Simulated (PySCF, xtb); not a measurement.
BrHMgS, SMILES [SH][Mg][Br]. The values are those of a single conformer.

Harmonic wavenumbers (cm⁻¹) from GFN2-xTB (xtb) at its own minimum, in rising order: 49, 90, 247, 429, 507, 2443.

Q: What does PySCF with B3LYP-D3(BJ)/def2-TZVP give at its own minimum? (The exact figures need the calculation; the answer reports its results.)

A: 90, 99, 243, 527, 557, 2656. Paired by order, the mean absolute difference is 69 cm⁻¹ and the zero-point energies are 5.4 and 6.0 kcal/mol.
